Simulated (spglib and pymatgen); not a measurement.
Simulated powder pattern, Fe Kα, λ = 1.93735 Å (kinematic, ideal powder, no thermal factors, no anomalous dispersion; the 14 strongest lines at most, above 1 %, up to 2θ = 90°):

| 2θ (°) | I/Imax (%) |
|---|---|
| 43.81 | 57 |
| 46.01 | 100 |
| 63.69 | 19 |
| 70.45 | 7.2 |
| 82.08 | 38 |
| 86.78 | 17 |

Question: To which candidate does the pattern belong?
A) Mg, I4/mmm (No. 139), a = b = 3.6720 Å, c = 3.3588 Å, α = β = γ = 90.00°
B) Mg, Im-3m (No. 229), a = b = c = 3.5455 Å, α = β = γ = 90.00°
C) Mg, P6₃/mmc (No. 194), a = b = 3.1720 Å, c = 5.1412 Å, α = β = 90.00°, γ = 120.00°

Answer: A, Mg, I4/mmm (No. 139), a = b = 3.6720 Å, c = 3.3588 Å, α = β = γ = 90.00°

Other candidates: Mg, DFT-relaxed, Materials Project mp-110; Mg, DFT-relaxed, Materials Project mp-153.

Coordinates from mp-1056351 of the Materials Project (computed, not measured). Worked out with spglib and pymatgen to 0.01 Å.
